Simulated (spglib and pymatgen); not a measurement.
# LaWN3 structure problem

Here is the system:

```
LaWN3
1.0
    3.92324     0.00000     0.00000
    0.00000     3.92324     0.00000
    0.00000     0.00000     4.35372
La W N
1 1 3
Direct
  0.50000   0.50000   0.32788
  0.00000   0.00000   0.79487
  0.00000   0.50000   0.70218
  0.50000   0.00000   0.70218
  0.00000   0.00000   0.20916
```

Task: What is the symmetry of this crystal? Give space group, standard cell and sites.

Result: Tetragonal, point group 4mm, Pearson symbol tP5; the primitive cell holds 5 atoms. Sites, in one of the equivalent choices of origin:

Space group P4mm (No. 99); a = b = 3.923 Å, c = 4.354 Å, α = β = γ = 90.00°

| atom | site | symmetry | x | y | z |
|---|---|---|---|---|---|
| La | 1b | 4mm | 0.5000 | 0.5000 | 0.3279 |
| W | 1a | 4mm | 0.0000 | 0.0000 | 0.7949 |
| N | 2c | 2mm. | 0.0000 | 0.5000 | 0.7022 |
| N | 1a | 4mm | 0.0000 | 0.0000 | 0.2092 |

Coordinates from mp-989497 of the Materials Project (computed, not measured). Analysis: spglib and pymatgen, 0.01 Å.
